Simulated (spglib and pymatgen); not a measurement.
**Cs2LiGaF6: one structure**

A powder of Cs$_{2}$LiGaF$_{6}$ is trigonal.

Simulated powder pattern, Fe Kα, λ = 1.93735 Å (kinematic, ideal powder, no thermal factors, no anomalous dispersion; the 18 strongest lines at most, above 1 %, up to 2θ = 90°):

```csv
2θ (°),I/Imax (%)
21.56,2.2
29.75,100
35.46,63
41.18,4.7
43.93,10
46.95,64
48.83,16
57.68,7.3
60.19,22
61.78,17
63.68,11
72.03,6.8
73.30,19
75.06,13
79.34,3.8
80.58,2.5
82.76,15
82.93,10
```

Assign Miller indices and find the cell.

Centring P, a = 6.3609 Å, b = 6.3609 Å, c = 5.1796 Å, α = 90.00°, β = 90.00°, γ = 120.00°. Lines: 21.56° (0001), 29.75° (0 1 -1 1)+(1 0 -1 1), 35.46° (1 1 -2 0), 41.18° (2 0 -2 0), 43.93° (0002), 46.95° (2 0 -2 1)+(0 2 -2 1), 48.83° (1 0 -1 2)+(0 1 -1 2), 57.68° (1 1 -2 2), 60.19° (1 2 -3 1)+(2 1 -3 1), 61.78° (0 2 -2 2)+(2 0 -2 2), 63.68° (3 0 -3 0), 72.03° (1 0 -1 3)+(0 1 -1 3), 73.30° (2 1 -3 2)+(1 2 -3 2), 75.06° (2 2 -4 0), 79.34° (1 1 -2 3), 80.58° (0 3 -3 2)+(3 0 -3 2), 82.76° (3 1 -4 1)+(1 3 -4 1), 82.93° (0 2 -2 3)+(2 0 -2 3). The structure behind the pattern has space group P-3m1 (No. 164); the lines alone need not fix it.

Structure: Materials Project mp-6654, relaxed with DFT. (spglib and pymatgen; tolerance 0.01 Å.)
